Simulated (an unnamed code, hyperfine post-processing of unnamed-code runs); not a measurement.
# From spin density to shift: 7Li in Na2LiMnPCO7

A spin-polarised calculation (DFT, PBEsol+U, plane-wave PAW, default files (PAW set soft_2), collinear spin, scalar-relativistic; the unnamed code) with all Mn moments parallel (S = 2.5 each) puts a spin density ρ↑ − ρ↓ of 0.005098 e/Å³, counted along the moments, at one Li nucleus (3 Mn through links of 137° (2) and 170° (1)). Take g = 2, spin-only moments and Θ = 0 K (a pure Curie law); γ/2π of 7Li is 16.5483 MHz/T.

**Task.** Find the contact field, the hyperfine constant and the contact shift at 340 K and 270 K, supposing that the crystal is a paramagnet with these local moments at both.

1. A spin density ρ_s carries a moment density μB ρ_s, and the contact field is B_c = (2μ₀/3) μB ρ_s. For 1 e/Å³ that is 7.769 T, so B_c = 0.03961 T.

2. With H = A S·I summed over the ions, A = γB_c/(2πS) = 16.5483 × 0.03961 / 2.5 = 0.262 MHz.

3. In a field B0 the paramagnet reaches only a fraction of saturation, M/M_sat = g μB (S + 1) B0 / [3 k_B (T − Θ)]. At 340 K this is 4.6098e-03 per tesla, or 4.33 % at 9.4 T.

4. The shift is that fraction of B_c over B0, so B0 drops out: δ = 0.03961 × 4.6098e-03 × 10⁶ = 183 ppm at 340 K.

5. At 270 K it scales by (340 − Θ)/(270 − Θ) = 1.259, to 230 ppm.

6. The sign says that the spin at the nucleus is parallel to the Mn moments, as where half-filled orbitals delocalise onto the site. Over this level and the 2 others of the session's ladder with the same moment and an open gap (any hybrids aside), the field runs from 0.0396 to 0.0563 T. Orbital and pseudocontact parts are not included.

Measured cost of this study's runs, whether or not they are used above (unnamed code, Na2LiMnPCO7, 26 atoms, cutoff 420 eV), all on 4 threads of Intel Xeon Platinum 8488C (Sapphire Rapids), shared host:

| run | level | k-mesh | runs | wall time |
| --- | --- | --- | --- | --- |
| relaxation of atoms and fields at the nuclei | PBEsol+U, spin-polarised | 4×3×2 | 1 | 1.7 min |
| SCF and fields at the nuclei | PBEsol+U, spin-polarised | 4×3×3 | 3 | 23 to 32 s each |
| SCF and fields at the nuclei | PBEsol, spin-polarised | 4×3×3 | 1 | 22 s |

[Hosts, paths, dates, database ids (printed as entryN), source tags and the programs' standing remarks are cut or masked in the printed files.]
